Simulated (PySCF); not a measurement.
Gas-phase reaction: 2 AlHCl₂ + 4 C₂H₄ → 2 Al(CH₃)₂Cl + 2 CCl + C₂H₆

Computed with PySCF and rigid-rotor harmonic-oscillator thermochemistry at 1 bar. † marks an energy on the PBE0/def2-TZVP geometry and frequencies. Open shells (unrestricted): CCl (multiplicity 2); the rest are closed-shell singlets. Spin-orbit splitting is ignored; it lowers the true energy and changes the entropy of CCl. AlHCl₂, Al(CH₃)₂Cl: computed as isolated molecules; such fragments, hydroxides, amides, oligomers or adducts are transient or little studied in the gas.

ωB97M-V/def2-TZVP† gives ΔH°(298 K) = 763 kJ.

### Question
What do PBE0/def2-SVP†, M06-2X/def2-TZVP†, LDA/def2-TZVP† give?

### Answer
PBE0/def2-SVP†: 762 kJ; M06-2X/def2-TZVP†: 764 kJ; LDA/def2-TZVP†: 762 kJ. For scale, ΔH°(298 K) is 763 kJ at this level, 746 kJ at ωB97X-V/def2-TZVP†, and runs from 702 to 835 kJ over the 19 levels computed.
